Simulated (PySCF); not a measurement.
One ligand Y is varied and pulled off as a radical: Cd(OCH3)1–Y. Gas-phase values, no solvent. One relaxed conformer stands for each flexible species; it need not be the lowest. Multiplicities are imposed; where one is given, others were not computed. Strings in code marks are SMILES.

Computed with PySCF with PBE-D3(BJ)/def2-TZVP // r2SCAN-D4/def2-SVP. All candidates: neutral, multiplicity 1. 

```
Item             Result
-------------  --------
HOMO–LUMO gap   3.46 eV
HOMO           -5.77 eV
LUMO           -2.31 eV
```

### Question
Say which member has these values.
A. [Cd(OCH3)(SH)]
B. [Cd(OCH3)(NH2)]
C. [Cd(OCH3)(F)]
D. [Cd(OCH3)(Cl)]

### Answer
A, [Cd(OCH3)(SH)]. The others give [Cd(OCH3)(NH2)]: 3.51 eV, -5.39 eV, -1.89 eV; [Cd(OCH3)(Cl)]: 3.27 eV, -6.03 eV, -2.77 eV; [Cd(OCH3)(F)]: 3.27 eV, -6.07 eV, -2.81 eV
